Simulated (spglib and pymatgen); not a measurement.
Space group R-3, hexagonal axes (No. 148); a = 11.402 Å, b = 11.402 Å, c = 11.620 Å, α = 90.00°, β = 90.00°, γ = 120.00°

| atom | site | symmetry | x | y | z |
|---|---|---|---|---|---|
| K | 6c | 3. | 0.0000 | 0.0000 | 0.3216 |
| Ge | 3a | -3. | 0.0000 | 0.0000 | 0.0000 |
| I | 18f | 1 | 0.0603 | 0.3117 | 0.1071 |
| O | 18f | 1 | 0.0796 | 0.1540 | 0.1017 |
| O | 18f | 1 | 0.3845 | 0.2345 | 0.0277 |
| O | 18f | 1 | 0.0613 | 0.5306 | 0.1218 |

Primitive lattice vectors (Å):
```
 5.7008   3.2914   3.8734
-5.7008   3.2914   3.8734
 0.0000  -6.5827   3.8734
```

Give the reciprocal lattice vectors (with 2π) and the volume of the Brillouin zone.

rows in 1/Å:
```
 0.5511   0.3182   0.5407
-0.5511   0.3182   0.5407
 0.0000  -0.6363   0.5407
```

Zone volume 0.5688 Å⁻³.

Reduce the Γ-centred 6×6×6 Monkhorst–Pack mesh by symmetry and time reversal: how many points are left?

40 of 216.

The structure is the DFT-relaxed one (GGA, GGA+U or r2SCAN) of Materials Project entry mp-560685. By spglib and pymatgen, symprec 0.01 Å.
